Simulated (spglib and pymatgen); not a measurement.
## Tm$_{2}$Ga$_{2}$Fe$_{15}$ in P6₃/mmc

Space group P6₃/mmc (No. 194); a = 8.524 Å, b = 8.524 Å, c = 8.331 Å, α = 90.00°, β = 90.00°, γ = 120.00°

| atom | site | symmetry | x | y | z |
|---|---|---|---|---|---|
| Tm | 2b | -6m2 | 0.0000 | 0.0000 | 0.2500 |
| Tm | 2d | -6m2 | 0.6667 | 0.3333 | 0.2500 |
| Ga | 4f | 3m. | 0.3333 | 0.6667 | 0.0985 |
| Fe | 6g | .2/m. | 0.5000 | 0.5000 | 0.5000 |
| Fe | 12j | m.. | 0.0306 | 0.3606 | 0.2500 |
| Fe | 12k | .m. | 0.3300 | 0.1650 | 0.0117 |

Task: How many optical modes are there at Γ, of which symmetry, and which show in IR and Raman spectra?

Result: Point group 6/mmm, 38 atoms in the primitive cell, 114 modes. Γ = 5A1g + 3A2g + 6B1g + 2B2g + 6E1g + 10E2g + 3A1u + 8A2u + 4B1u + 7B2u + 13E1u + 9E2u. Acoustic: A2u + E1u. IR active: 7A2u + 12E1u. Raman active: 5A1g + 6E1g + 10E2g. Silent: 3A2g + 6B1g + 2B2g + 3A1u + 4B1u + 7B2u + 9E2u. (Labels as in phonopy's character tables, standard setting.)

The structure is the DFT-relaxed one (GGA, GGA+U or r2SCAN) of Materials Project entry mp-1203778. (spglib and pymatgen; tolerance 0.01 Å.)
